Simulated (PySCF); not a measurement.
B(H)(NCO)(OH) (CH2BNO2), SMILES N(=C=O)BO.

The structure is a stationary point at B3LYP-D3(BJ)/def2-SVP. One conformer was computed; it need not be the lowest.

Computed with TDDFT-CAM-B3LYP/def2-SVPD in PySCF.

Vertical excitations. The molecule is in vacuum. State labels are in the subgroup Cs.

```json
[
 {"state": "S1", "symmetry": "A\"", "energy (eV)": "6.26", "λ (nm)": "198", "f": "0.003", "main pairs": "HOMO→LUMO 96 %"},
 {"state": "S2", "symmetry": "A'", "energy (eV)": "7.04", "λ (nm)": "176", "f": "0.040", "main pairs": "HOMO−1→LUMO 57 %, HOMO→LUMO+1 23 %, HOMO→LUMO+4 13 %"},
 {"state": "S3", "symmetry": "A\"", "energy (eV)": "7.47", "λ (nm)": "166", "f": "0.001", "main pairs": "HOMO−1→LUMO+1 62 %, HOMO−1→LUMO+4 30 %"},
 {"state": "S4", "symmetry": "A'", "energy (eV)": "7.86", "λ (nm)": "158", "f": "0.107", "main pairs": "HOMO→LUMO+1 54 %, HOMO→LUMO+2 25 %, HOMO−1→LUMO 14 %"},
 {"state": "S5", "symmetry": "A\"", "energy (eV)": "8.33", "λ (nm)": "149", "f": "0.012", "main pairs": "HOMO−2→LUMO 58 %, HOMO−1→LUMO+2 12 %, HOMO−1→LUMO+4 9 %, HOMO−1→LUMO+1 9 %"},
 {"state": "S6", "symmetry": "A\"", "energy (eV)": "8.43", "λ (nm)": "147", "f": "0.009", "main pairs": "HOMO−2→LUMO 36 %, HOMO−1→LUMO+2 21 %, HOMO−1→LUMO+4 18 %, HOMO−1→LUMO+1 12 %"},
 {"state": "S7", "symmetry": "A'", "energy (eV)": "8.85", "λ (nm)": "140", "f": "0.419", "main pairs": "HOMO→LUMO+2 64 %, HOMO→LUMO+1 17 %, HOMO−1→LUMO 11 %"},
 {"state": "S8", "symmetry": "A\"", "energy (eV)": "8.92", "λ (nm)": "139", "f": "0.010", "main pairs": "HOMO−1→LUMO+2 51 %, HOMO−3→LUMO+1 17 %, HOMO−1→LUMO+3 10 %, HOMO−1→LUMO+1 8 %"},
 {"state": "S9", "symmetry": "A'", "energy (eV)": "9.09", "λ (nm)": "136", "f": "0.187", "main pairs": "HOMO→LUMO+3 27 %, HOMO→LUMO+4 19 %, HOMO−1→LUMO+5 11 %, HOMO−1→LUMO 10 %"},
 {"state": "S10", "symmetry": "A\"", "energy (eV)": "9.20", "λ (nm)": "135", "f": "0.002", "main pairs": "HOMO→LUMO+5 42 %, HOMO−4→LUMO 29 %, HOMO→LUMO+8 14 %"},
 {"state": "T1", "symmetry": "A\"", "energy (eV)": "6.01", "λ (nm)": "206", "f": "0", "main pairs": "HOMO→LUMO 93 %"},
 {"state": "T2", "symmetry": "A'", "energy (eV)": "6.11", "λ (nm)": "203", "f": "0", "main pairs": "HOMO−1→LUMO 86 %"},
 {"state": "T3", "symmetry": "A'", "energy (eV)": "6.59", "λ (nm)": "188", "f": "0", "main pairs": "HOMO→LUMO+4 45 %, HOMO→LUMO+1 35 %, HOMO→LUMO+3 8 %"},
 {"state": "T4", "symmetry": "A\"", "energy (eV)": "7.20", "λ (nm)": "172", "f": "0", "main pairs": "HOMO−1→LUMO+1 50 %, HOMO−1→LUMO+4 35 %"}
]
```
Triplets are in the Tamm–Dancoff approximation, which puts them higher than full response would, so one can lie above its singlet here.
